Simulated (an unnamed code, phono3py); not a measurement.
## Scattering channels in LaTlS2 (hypothetical, P6_3/mmc), one at a time

Wanted: the sensitivity of κ of LaTlS2 (hypothetical) to the choices of the transport step. The crystal structure is hypothetical: it was made by swapping elements on a known structure type.

Main program and level: the unnamed code and phono3py 4.10.0; DFT LDA, scalar-relativistic, plane waves, PAW; PAW set soft_1, in the first sound run; inputs show where later runs differ.

Most raw output is cut from this account.

## (1) The starting structure

The structure is hexagonal, space group P6_3/mmc (No. 194). Conventional cell: a = 4.173 Å, b = 4.173 Å, c = 14.381 Å, α = 90.00°, β = 90.00°, γ = 120.00°. La has 6 S at 2.85 Å nearest. Tl has 6 S at 3.18 Å nearest. Nearest to S lie 3 La at 2.85 Å and 3 Tl at 3.18 Å. Farther neighbours and most contacts between anions are not listed.

## (2) Where the constants come from

File input.yaml:

```yaml
crystal:
  lattice:
    - [4.1733207197, -2.9124e-06, 0.0]
    - [-2.0866578377, 3.6142032176, 0.0]
    - [0.0, 0.0, 14.3813434849]
  atoms:
    - { symbol: La, position: [0.0, 0.0, 0.5] }
    - { symbol: La, position: [0.0, 0.0, 0.0] }
    - { symbol: Tl, position: [0.6666666667, 0.3333333333, 0.75] }
    - { symbol: Tl, position: [0.3333333333, 0.6666666667, 0.25] }
    - { symbol: S, position: [0.3333333333, 0.6666666667, 0.8947127123] }
    - { symbol: S, position: [0.6666666667, 0.3333333333, 0.3947127123] }
    - { symbol: S, position: [0.3333333333, 0.6666666667, 0.6052872877] }
    - { symbol: S, position: [0.6666666667, 0.3333333333, 0.1052872877] }
kpoints:
  mp_grid: { grid: [9, 9, 2] }
hamiltonian:
  xc: lda
  pseudopotentials: { kind: paw, paw: { folder: soft_1 }, xc_functional: pbe }
scf:
  occupations: { method: fixed }
  lower_state_search: "off"
output:
  eigenvalues: true
phonons:
  method: fd
  dielectric: true
  supercell: [3, 3, 1]
  temperatures: { t_max: 1000, t_step: 50 }
  qpath:
    path:
      - [[0.0, 0.0, 0.0], [0.5, 0.0, 0.0], [0.33333333, 0.33333333, 0.0], [0.0, 0.0, 0.0], [0.0, 0.0, 0.5], [0.5, 0.0, 0.5], [0.33333333, 0.33333333, 0.5], [0.0, 0.0, 0.5]]
      - [[0.5, 0.0, 0.5], [0.5, 0.0, 0.0]]
      - [[0.33333333, 0.33333333, 0.0], [0.33333333, 0.33333333, 0.5]]
    npoints: 10
  third_order: { supercell: [3, 3, 1], pair_cutoff: 5.399 }
  lattice_thermal_conductivity:
    qmesh: [13, 13, 3]
    temperatures: [100.0, 150.0, 200.0, 300.0, 400.0, 500.0, 600.0, 800.0]
    isotope_mass_variance:
      - { species: La, variance: 4.653e-08 }
      - { species: S, variance: 0.0001651 }
      - { species: Tl, variance: 1.996e-05 }
```

Started as:

```console
dft run input.yaml --threads 18 --pin off --max-ram 92160MiB --backend cuda --events-out ev --progress --plain --runs-dir out --max-vram 78GiB
```

Wall time 22 min (1 × NVIDIA GB200 with 18 threads of Arm Neoverse V2, shared host); peak memory 4.8 GiB; 3 h of CPU time.

This step gave:

- highest frequency: 272.5 cm⁻¹
- κ at 300 K (relaxation time): 2.41 W/m/K
- κ at 300 K (full solution): 2.435 W/m/K
- dipole term: run
- third-order blocks: 2408

## (3) Relaxation-time solution

The base run: each mode relaxes on its own with natural isotopes, and rates are split into normal and umklapp parts.

This step: DFT LDA, scalar-relativistic, plane waves, PAW; PAW set soft_1; phono3py on the unnamed code's force constants (phono3py 4.10.0).

File phono3py.yaml:

```yaml
phono3py:
  version: "4.10.0"
  frequency_unit_conversion_factor: 15.633302
  symmetry_tolerance: 1.00000e-05

physical_unit:
  atomic_mass: "AMU"
  length: "angstrom"

space_group:
  type: "P6_3/mmc"
  number: 194
  Hall_symbol: "-P 6c 2c"

primitive_matrix:
- [  1.000000000000000,  0.000000000000000,  0.000000000000000 ]
- [  0.000000000000000,  1.000000000000000,  0.000000000000000 ]
- [  0.000000000000000,  0.000000000000000,  1.000000000000000 ]

supercell_matrix:
- [   3,   0,   0 ]
- [   0,   3,   0 ]
- [   0,   0,   1 ]

# [primitive_cell block left out]
unit_cell:
  lattice:
  - [     4.173320719699910,    -0.000002912363982,     0.000000000000000 ] # a
  - [    -2.086657837668762,     3.614203217582070,     0.000000000000000 ] # b
  - [     0.000000000000000,     0.000000000000000,    14.381343484900000 ] # c
  points:
  - symbol: La # 1
    coordinates: [  0.000000000000000,  0.000000000000000,  0.500000000000000 ]
    mass: 138.905470
    reduced_to: 1
  - symbol: La # 2
    coordinates: [  0.000000000000000,  0.000000000000000,  0.000000000000000 ]
    mass: 138.905470
    reduced_to: 2
  - symbol: Tl # 3
    coordinates: [  0.666666666666667,  0.333333333333333,  0.750000000000000 ]
    mass: 204.380000
    reduced_to: 3
  - symbol: Tl # 4
    coordinates: [  0.333333333333333,  0.666666666666667,  0.250000000000000 ]
    mass: 204.380000
    reduced_to: 4
  - symbol: S # 5
    coordinates: [  0.333333333333333,  0.666666666666667,  0.894712712300000 ]
    mass: 32.060000
    reduced_to: 5
  - symbol: S # 6
    coordinates: [  0.666666666666667,  0.333333333333333,  0.394712712300000 ]
    mass: 32.060000
    reduced_to: 6
  - symbol: S # 7
    coordinates: [  0.333333333333333,  0.666666666666667,  0.605287287700000 ]
    mass: 32.060000
    reduced_to: 7
  - symbol: S # 8
    coordinates: [  0.666666666666667,  0.333333333333333,  0.105287287700000 ]
    mass: 32.060000
    reduced_to: 8

# [supercell block left out]
phonon_supercell_matrix:
- [   3,   0,   0 ]
- [   0,   3,   0 ]
- [   0,   0,   1 ]

# [phonon_primitive_cell block left out]
# [phonon_supercell block left out]
nac:
  born_effective_charge:
  - # 1 (La)
    - [  4.278569657439624,  0.000000000000000,  0.000000000000000 ]
    - [  0.000000000000000,  4.278569657439622,  0.000000000000000 ]
    - [  0.000000000000000,  0.000000000000000,  2.918769503143174 ]
  - # 2 (La)
    - [  4.278569657439625,  0.000000000000000,  0.000000000000000 ]
    - [  0.000000000000000,  4.278569657439622,  0.000000000000000 ]
    - [  0.000000000000000,  0.000000000000000,  2.918769503143174 ]
  - # 3 (Tl)
    - [  1.577894550712589,  0.000000000000000,  0.000000000000000 ]
    - [  0.000000000000000,  1.577894550712589,  0.000000000000000 ]
    - [  0.000000000000000,  0.000000000000000,  2.982169088782337 ]
  - # 4 (Tl)
    - [  1.577894550712589,  0.000000000000000,  0.000000000000000 ]
    - [  0.000000000000000,  1.577894550712589,  0.000000000000000 ]
    - [  0.000000000000000,  0.000000000000000,  2.982169088782337 ]
  - # 5 (S)
    - [ -2.928232104076107,  0.000000000000000,  0.000000000000000 ]
    - [  0.000000000000000, -2.928232104076105,  0.000000000000000 ]
    - [  0.000000000000000,  0.000000000000000, -2.950469295962756 ]
  - # 6 (S)
    - [ -2.928232104076107,  0.000000000000000,  0.000000000000000 ]
    - [  0.000000000000000, -2.928232104076106,  0.000000000000000 ]
    - [  0.000000000000000,  0.000000000000000, -2.950469295962755 ]
  - # 7 (S)
    - [ -2.928232104076107,  0.000000000000000,  0.000000000000000 ]
    - [  0.000000000000000, -2.928232104076106,  0.000000000000000 ]
    - [  0.000000000000000,  0.000000000000000, -2.950469295962756 ]
  - # 8 (S)
    - [ -2.928232104076107,  0.000000000000000,  0.000000000000000 ]
    - [  0.000000000000000, -2.928232104076106,  0.000000000000000 ]
    - [  0.000000000000000,  0.000000000000000, -2.950469295962755 ]
  dielectric_constant:
    - [  7.478547143274753,  0.000000000000000,  0.000000000000000 ]
    - [  0.000000000000000,  7.478547143274750,  0.000000000000000 ]
    - [  0.000000000000000,  0.000000000000000,  7.695830925135169 ]
  unit_conversion_factor: 14.399645
```

Started as:

```console
phono3py phono3py.yaml --mesh 13 13 3 --br --isotope --nu --ts 100 150 200 300 400 500 600 800
```

Elapsed: 7.9 s, on 8 threads of Intel Xeon at 2.70GHz, shared host; peak memory 0.1 GiB; 48 s of CPU time.

Numbers from this step:

| Item | Value |
| --- | --- |
| κ at 300 K | 2.337 W/m/K |
| κ xx, yy, zz at 300 K | 2.736, 2.736, 1.54 W/m/K |
| normal share of three-phonon scattering at 300 K | 0.56 |

W/m/K. Kappa, by row:

```
T (K)     xx     yy      zz  yz  xz  xy
  100  8.177  8.177   4.819   0   0   0
  150  5.453  5.453   3.112   0   0   0
  200  4.094  4.094   2.316   0   0   0
  300  2.736  2.736    1.54   0   0   0
  400  2.055  2.055   1.156   0   0   0
  500  1.646  1.646  0.9261   0   0   0
  600  1.373  1.373  0.7725   0   0   0
  800  1.031  1.031  0.5803   0   0   0
```

The lattice thermal conductivity by temperature:

```
temperature (K)  xx (W/m/K)  zz (W/m/K)
            100        8.18        4.82
            150        5.45        3.11
            200        4.09        2.32
            300        2.74        1.54
            400        2.06        1.16
            500        1.65       0.926
            600        1.37       0.772
            800        1.03       0.580
```

The mean scattering rate at 300 K by frequency:

| frequency (THz) | normal (1/ps) | umklapp (1/ps) |
| --- | --- | --- |
| 0.17 | 0.0103 | 4.3e-4 |
| 0.51 | 0.0215 | 0.00544 |
| 0.85 | 0.0481 | 0.0306 |
| 1.19 | 0.0818 | 0.0638 |
| 1.53 | 0.048 | 0.0303 |
| 1.87 | 0.0844 | 0.0776 |
| 2.21 | 0.384 | 0.248 |
| 2.56 | 0.183 | 0.149 |
| 2.90 | 0.105 | 0.111 |
| 3.24 | 0.175 | 0.141 |
| 3.58 | 0.213 | 0.206 |
| 3.92 | 0.147 | 0.211 |
| 4.26 | 0.205 | 0.232 |
| 4.60 | - | - |
| 4.94 | - | - |
| 5.28 | 0.207 | 0.176 |
| 5.62 | 0.181 | 0.141 |
| 5.96 | 0.168 | 0.12 |
| 6.30 | 0.258 | 0.216 |
| 6.64 | 1.13 | 0.583 |
| 6.98 | 1.24 | 0.706 |
| 7.32 | 0.515 | 0.419 |
| 7.67 | 0.587 | 0.46 |
| 8.01 | 0.665 | 0.311 |

The base value at 300 K is 2.34 W/(m K).

The lattice thermal conductivity is 2.74 W/m/K at 300 K (xx), going as T^-1.0 above 200 K; 1.54 W/m/K at 300 K (zz), going as T^-1.0 above 200 K.

## (4) Two programs, one set of constants

This step: DFT LDA, scalar-relativistic, plane waves, PAW; PAW set soft_1 (unnamed code).

The unnamed code's figure includes its coherence part. Comparison, by row:

| T (K) | unnamed-code RTA (W/m/K) | phono3py RTA (W/m/K) | difference (%) |
| --- | --- | --- | --- |
| 100 | 7.123 | 7.058 | -0.91 |
| 150 | 4.737 | 4.673 | -1.36 |
| 200 | 3.568 | 3.501 | -1.88 |
| 300 | 2.41 | 2.337 | -3.03 |
| 400 | 1.835 | 1.755 | -4.32 |
| 500 | 1.491 | 1.406 | -5.72 |
| 600 | 1.263 | 1.173 | -7.14 |
| 800 | 0.9798 | 0.8808 | -10.11 |

## (5) Without isotopes, third order supercell 3×3×1, supercell 3×3×1

Leaving out the isotope term shows how much the natural mass disorder scatters.

This step: DFT LDA, scalar-relativistic, plane waves, PAW; PAW set soft_1; phono3py on the unnamed code's force constants (phono3py 4.10.0).

phono3py.yaml is that of step 3.

Started as:

```console
phono3py phono3py.yaml --mesh 13 13 3 --br --ts 100 150 200 300 400 500 600 800
```

Run time: 6.2 s. Hardware: 8 threads; peak memory 0.1 GiB.

Numbers from this step:

| Property | Result |
| --- | --- |
| κ at 300 K | 2.365 W/m/K |
| κ xx, yy, zz at 300 K | 2.763, 2.763, 1.569 W/m/K |

W/m/K. Kappa, by row:

| T (K) | xx | yy | zz | yz | xz | xy |
| --- | --- | --- | --- | --- | --- | --- |
| 100 | 8.305 | 8.305 | 4.962 | 0 | 0 | 0 |
| 150 | 5.529 | 5.529 | 3.198 | 0 | 0 | 0 |
| 200 | 4.145 | 4.145 | 2.371 | 0 | 0 | 0 |
| 300 | 2.763 | 2.763 | 1.569 | 0 | 0 | 0 |
| 400 | 2.072 | 2.072 | 1.174 | 0 | 0 | 0 |
| 500 | 1.658 | 1.658 | 0.9378 | 0 | 0 | 0 |
| 600 | 1.381 | 1.381 | 0.781 | 0 | 0 | 0 |
| 800 | 1.036 | 1.036 | 0.5854 | 0 | 0 | 0 |

κ at 300 K goes from 2.34 in the base run to 2.37 W/(m K).

## (6) Another q-mesh, third order supercell 3×3×1, supercell 3×3×1

The q-mesh of the transport sums changes, with the same scattering terms.

phono3py.yaml is that of step 5.

Started as:

```console
phono3py phono3py.yaml --mesh 3 3 1 --br --isotope --ts 100 300 600
```

It took 1.7 s on 8 threads; peak memory 0.09 GiB; 1.5 s of CPU time.

This step gave:

```yaml
kappa_at_300_k: 1.461 W/m/K
kappa_xx_yy_zz_at_300_k: 2.192, 2.192, 0 W/m/K
```

W/m/K. Kappa, by row:

| T (K) | xx | yy | zz | yz | xz | xy |
| --- | --- | --- | --- | --- | --- | --- |
| 100 | 5.804 | 5.804 | 0 | 0 | 0 | 0 |
| 300 | 2.192 | 2.192 | 0 | 0 | 0 | 0 |
| 600 | 1.123 | 1.123 | 0 | 0 | 0 | 0 |

This mesh is too coarse for the transport sums: κ at 300 K comes out at 1.46 against 2.34 W/(m K) in the base run.

## (7) Another q-mesh, third order supercell 3×3×1, supercell 3×3×1 (run 2)

phono3py.yaml is that of step 6.

Started as:

```console
phono3py phono3py.yaml --mesh 7 7 1 --br --isotope --ts 100 300 600
```

Wall time 1.9 s (8 threads); peak memory 0.1 GiB.

This mesh is too coarse for the transport sums: κ at 300 K comes out at 1.92 against 2.34 W/(m K) in the base run.

## (8) Another q-mesh, third order supercell 3×3×1, supercell 3×3×1 (run 3)

phono3py.yaml is that of step 7.

Started as:

```console
phono3py phono3py.yaml --mesh 9 9 3 --br --isotope --ts 100 300 600
```

Elapsed: 3.3 s, on 8 threads; peak memory 0.09 GiB.

W/m/K. Kappa, by row:

```csv
T (K),xx,yy,zz,yz,xz,xy
100,7.863,7.863,4.698,0,0,0
300,2.648,2.648,1.538,0,0,0
600,1.329,1.329,0.7742,0,0,0
```

κ at 300 K goes from 2.34 in the base run to 2.28 W/(m K).

## (9) Another q-mesh, third order supercell 3×3×1, supercell 3×3×1 (run 4)

phono3py.yaml is that of step 8.

Started as:

```console
phono3py phono3py.yaml --mesh 15 15 5 --br --isotope --ts 100 300 600
```

Elapsed: 30 s, on 8 threads; peak memory 0.12 GiB.

κ at 300 K goes from 2.34 in the base run to 2.33 W/(m K).

## (10) Another q-mesh, third order supercell 3×3×1, supercell 3×3×1 (run 5)

phono3py.yaml is that of step 9.

Started as:

```console
phono3py phono3py.yaml --mesh 19 19 5 --br --isotope --ts 100 300 600
```

Elapsed: 67 s, on 8 threads; peak memory 0.13 GiB; 8.3 min of CPU time.

W/m/K. Kappa, by row:

```
T (K)     xx     yy      zz  yz  xz  xy
  100  8.423  8.423   5.035   0   0   0
  300  2.791  2.791   1.608   0   0   0
  600  1.398  1.398  0.8068   0   0   0
```

κ at 300 K goes from 2.34 in the base run to 2.40 W/(m K).

## (11) Another q-mesh, third order supercell 3×3×1, supercell 3×3×1 (run 6)

phono3py.yaml is that of step 10.

Started as:

```console
phono3py phono3py.yaml --mesh 25 25 7 --br --isotope --ts 100 300 600
```

It took 5.5 min on 8 threads; peak memory 0.21 GiB; 42 min of CPU time.

κ at 300 K goes from 2.34 in the base run to 2.42 W/(m K).

## (12) Mesh convergence

This step: DFT LDA, scalar-relativistic, plane waves, PAW; PAW set soft_1 (phono3py 4.10.0).

Series, by row:

```csv
q mesh,kappa at 100 K (W/m/K),kappa at 300 K (W/m/K),kappa at 600 K (W/m/K),seconds
3x3x1,3.869,1.461,0.7487,1.7
7x7x1,5.779,1.921,0.966,1.86
9x9x3,6.808,2.278,1.144,3.34
13x13x3,7.058,2.337,1.173,7.5
15x15x5,7.031,2.331,1.169,30.09
19x19x5,7.294,2.397,1.201,67.4
25x25x7,7.341,2.416,1.21,328.2
```

## (13) Boundary scattering, third order supercell 3×3×1, supercell 3×3×1

A boundary term v/L is added to each rate, a simple model of grains or a thin sample.

This step: DFT LDA, scalar-relativistic, plane waves, PAW; PAW set soft_1; phono3py on the unnamed code's force constants (phono3py 4.10.0).

phono3py.yaml is that of step 11.

Started as:

```console
phono3py phono3py.yaml --mesh 13 13 3 --br --isotope --boundary-mfp 0.01 --ts 100 150 200 300 400 500 600 800
```

It took 9.3 s on 8 threads; peak memory 0.1 GiB.

This step gave:

```
κ at 300 K            : 1.046 W/m/K
κ xx, yy, zz at 300 K : 1.315, 1.315, 0.5071 W/m/K
```

W/m/K. Kappa, by row:

```
T (K)      xx      yy      zz  yz  xz  xy
  100   1.888   1.888  0.6887   0   0   0
  150   1.766   1.766   0.657   0   0   0
  200   1.597   1.597  0.6028   0   0   0
  300   1.315   1.315  0.5071   0   0   0
  400   1.114   1.114  0.4373   0   0   0
  500   0.966   0.966  0.3857   0   0   0
  600  0.8539  0.8539   0.346   0   0   0
  800  0.6945  0.6945  0.2889   0   0   0
```

κ at 300 K goes from 2.34 in the base run to 1.05 W/(m K).

## (14) Boundary scattering, third order supercell 3×3×1, supercell 3×3×1 (run 2)

phono3py.yaml is that of step 13.

Started as:

```console
phono3py phono3py.yaml --mesh 13 13 3 --br --isotope --boundary-mfp 0.3 --ts 100 150 200 300 400 500 600 800
```

The job ended after 9.4 s (8 threads; peak memory 0.1 GiB; 54 s of CPU time).

This step gave:

```yaml
kappa_at_300_k: 2.138 W/m/K
kappa_xx_yy_zz_at_300_k: 2.549, 2.549, 1.317 W/m/K
```

κ at 300 K goes from 2.34 in the base run to 2.14 W/(m K).

## (15) Direct solution of the linearised equation, third order supercell 3×3×1, supercell 3×3×1

Solving the linearised equation directly keeps the heat that normal processes pass on between modes; it is dearer, so the mesh may be smaller.

phono3py.yaml is that of step 14.

Started as:

```console
phono3py phono3py.yaml --mesh 13 13 3 --lbte --isotope --ts 100 300 600
```

The job ended after 3.5 min (8 threads; peak memory 0.47 GiB).

This step gave:

```yaml
kappa_at_300_k: 2.362 W/m/K
kappa_xx_yy_zz_at_300_k: 2.783, 2.783, 1.52 W/m/K
```

W/m/K. Kappa, by row:

```csv
T (K),xx,yy,zz,yz,xz,xy,RTA mean
100,8.318,8.318,4.756,0,0,0,7.058
300,2.783,2.783,1.52,0,0,0,2.337
600,1.397,1.397,0.7625,0,0,0,1.173
```

κ at 300 K goes from 2.34 in the base run to 2.36 W/(m K).

## (16) Adding coherences, third order supercell 3×3×1, supercell 3×3×1

Close branches can carry heat by tunnelling between them, which the particle picture leaves out.

phono3py.yaml is that of step 15.

Started as:

```console
phono3py phono3py.yaml --mesh 13 13 3 --br --isotope --tt smm19 --ts 100 150 200 300 400 500 600 800
```

Elapsed: 6.9 s, on 8 threads; peak memory 0.11 GiB.

This step gave:

```
κ at 300 K            : 2.403 W/m/K
κ xx, yy, zz at 300 K : 2.794, 2.794, 1.621 W/m/K
```

W/m/K. Kappa, by row:

```csv
T (K),xx,yy,zz,yz,xz,xy,intra mean,inter mean
100,8.203,8.203,4.859,0,0,0,7.058,0.03035
150,5.49,5.49,3.169,0,0,0,4.672,0.04414
200,4.141,4.141,2.383,0,0,0,3.501,0.05335
300,2.794,2.794,1.621,0,0,0,2.337,0.06592
400,2.123,2.123,1.246,0,0,0,1.756,0.07514
500,1.722,1.722,1.023,0,0,0,1.406,0.08275
600,1.455,1.455,0.8755,0,0,0,1.173,0.08935
800,1.125,1.125,0.6935,0,0,0,0.8806,0.1006
```

κ at 300 K goes from 2.34 in the base run to 2.40 W/(m K).

## (17) Gaussian smearing, third order supercell 3×3×1, supercell 3×3×1

A Gaussian replaces the tetrahedron method for energy conservation; its width must match the mesh.

phono3py.yaml is that of step 16.

Started as:

```console
phono3py phono3py.yaml --mesh 13 13 3 --br --isotope --sigma 0.05 --ts 100 300 600
```

Wall time 6.7 s (8 threads); peak memory 0.1 GiB; 43 s of CPU time.

This step gave:

```yaml
kappa_at_300_k: 2.332 W/m/K
kappa_xx_yy_zz_at_300_k: 2.718, 2.718, 1.559 W/m/K
```

W/m/K. Kappa, by row:

```
T (K)     xx     yy      zz  yz  xz  xy
  100  8.127  8.127   4.879   0   0   0
  300  2.718  2.718   1.559   0   0   0
  600  1.363  1.363  0.7809   0   0   0
```

With a width of 0.05 THz κ at 300 K is 2.33 W/(m K), -0.2 % from the tetrahedron value.

## (18) Gaussian smearing, third order supercell 3×3×1, supercell 3×3×1 (run 2)

phono3py.yaml is that of step 17.

Started as:

```console
phono3py phono3py.yaml --mesh 13 13 3 --br --isotope --sigma 0.1 --ts 100 300 600
```

Wall time 6.4 s (8 threads); peak memory 0.1 GiB.

Numbers from this step:

- κ at 300 K: 2.271 W/m/K
- κ xx, yy, zz at 300 K: 2.658, 2.658, 1.496 W/m/K

With a width of 0.1 THz κ at 300 K is 2.27 W/(m K), -2.8 % from the tetrahedron value.

For the κ at 300 K, step 17 gave 2.33 W/m/K; this run, with sigma 0.1 THz, gives 2.27 W/m/K (-3 %).

## (19) Two-phonon phase space, third order supercell 3×3×1, supercell 3×3×1

The two-phonon density of states counts the channels open to a mode, without matrix elements.

phono3py.yaml is that of step 18.

Started as:

```console
phono3py phono3py.yaml --mesh 19 19 5 --jdos --gp 0 --num-freq-points 80
```

Run time: 1.4 s. Hardware: 8 threads; peak memory 0.14 GiB; 3.2 s of CPU time.

The joint density of states at Gamma has structure finer than the step of the table below, so its rows give means over 0.5 THz, whole bins alone (the curve runs from 0 to 16.4 THz). Peaks (THz: height): absorption class 0.21: 263, 3.53: 92.2, 4.57: 134; decay class 2.49: 65.5, 3.33: 65.0, 6.86: 139, 8.73: 84.4, 11.43: 107, 13.30: 46.1.

Table of joint density of states at Gamma by frequency; means over each step:

| frequency (THz) | absorption class (1/THz) | decay class (1/THz) |
| --- | --- | --- |
| 0.5 | 145 | 0.0911 |
| 1.0 | 83.5 | 0.538 |
| 1.5 | 93.5 | 3.67 |
| 2.0 | 86.3 | 18.4 |
| 2.5 | 50.1 | 48.6 |
| 3.0 | 59.3 | 33.3 |
| 3.5 | 78.0 | 47.0 |
| 4.0 | 86.6 | 31.5 |
| 4.5 | 127 | 25.8 |
| 5.0 | 76.2 | 24.9 |
| 5.5 | 29.1 | 23.2 |
| 6.0 | 23.9 | 18.4 |
| 6.5 | 26.3 | 68.2 |
| 7.0 | 8.68 | 133 |
| 7.5 | 1.17 | 94.9 |
| 8.0 | 0.0780 | 77.4 |
| 8.5 | 0 | 63.3 |
| 9.0 | 0 | 55.4 |
| 9.5 | 0 | 45.7 |
| 10.0 | 0 | 42.6 |
| 10.5 | 0 | 15.3 |
| 11.0 | 0 | 41.0 |
| 11.5 | 0 | 92.0 |
| 12.0 | 0 | 49.0 |
| 12.5 | 0 | 17.5 |
| 13.0 | 0 | 28.9 |
| 13.5 | 0 | 36.1 |
| 14.0 | 0 | 12.3 |
| 14.5 | 0 | 3.61 |
| 15.0 | 0 | 5.17 |
| 15.5 | 0 | 3.61 |
| 16.0 | 0 | 0.856 |

## (20) Without the dipole term, third order supercell 3×3×1, supercell 3×3×1

Dropping the dipole term tests how much its part of the interpolation matters for κ.

phono3py.yaml is that of step 19.

Started as:

```console
phono3py phono3py.yaml --mesh 13 13 3 --br --isotope --nonac --ts 100 300 600
```

Run time: 7.1 s. Hardware: 8 threads; peak memory 0.1 GiB.

This step gave:

```
κ at 300 K            : 2.504 W/m/K
κ xx, yy, zz at 300 K : 2.872, 2.872, 1.767 W/m/K
```

W/m/K. Kappa, by row:

```
T (K)     xx     yy      zz  yz  xz  xy
  100  8.476  8.476   5.463   0   0   0
  300  2.872  2.872   1.767   0   0   0
  600  1.445  1.445  0.8886   0   0   0
```

κ at 300 K goes from 2.34 to 2.50 W/(m K). Only the interpolation between the solved wavevectors changes, and the fewer these are, the more it matters.

(Continued in part 2 of 2.)

[Logs are printed without paths, hosts, clocks, repeated set-up lines and the standing remarks that a program may print on its own settings, such as how far it seeks lower states.]

[Hosts, paths, dates, database ids (printed as entryN), source tags and the programs' standing remarks are cut or masked in the printed files.]

[A step with changed settings may run another functional than the one named; its input shows which.]

[Pressures of single members of a volume series are the stress at the run's cutoff; with an incomplete basis they can lie off −dE/dV of the same runs, and they are not shown converged.]
